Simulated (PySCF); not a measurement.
H4Si2, charge +1, multiplicity 2. Atoms are numbered in the order given.

```xyz
6

Si     0.0000     0.0000    -1.1174
Si     0.0000     0.0000     1.1174
H      0.0000    -1.2766    -1.8534
H      0.0000     1.2766    -1.8534
H      0.0000     1.2766     1.8534
H      0.0000    -1.2766     1.8534
```
Charge +1, spin multiplicity 2.

Geometry optimised at PBE0-D3(BJ)/def2-TZVP. The spin state was assumed, not searched.

These are CAM-B3LYP/def2-TZVPD run with PySCF values and carry that method's errors.

Computed frontier levels, dipole moment and polarisability:
| Quantity | Result |
|---|---|
| α spin, highest occupied and lowest empty level | -13.66 and -7.02 eV |
| β spin, highest occupied and lowest empty level | -16.50 and -8.58 eV |
| dipole moment about the centre of nuclear charge | 0.00 D |
| mean static polarisability | 56.3 bohr³ (8.34 Å³) |
| polarisability, principal values | 39.6, 46.9, 82.2 bohr³ |
| ⟨S²⟩ | 0.753 (pure state 0.75) |
